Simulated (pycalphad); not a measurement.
Source of the numbers: pycalphad with the COST 507 light-alloy database (1999); pressure 1 atm. The data set is of 1999 and partly superseded. Phase fractions are per mole of atoms.

**Question.** Give the equilibrium state of Mg-49.3Zn (at.%) at 625 K.

**Answer.** 
```
T = 625.00 K, P = 101325 Pa, N = 1 mol of atoms
G = -34346 J/mol, H = 2146 J/mol, S = 58.39 J/(mol K)  (SER reference)
chemical potentials (J/mol): Mg -24364, Zn -44611
phase             fraction      x(Mg)      x(Zn)
MG2ZN3              0.6438     0.4000     0.6000
LIQUID              0.3562     0.7004     0.2996
```

**Question.** Give the equilibrium state of Mg-49.3Zn (at.%) at 775 K.

**Answer.** liquid, fraction 0.784, with 44.6 Zn at.%; LAVES_C14, fraction 0.216, with 66.2 Zn at.%.

Database names, with the compositions (at.%) that they take in these runs: LAVES_C14: Zn 66 Mg 34; MG2ZN3: Zn 60 Mg 40.
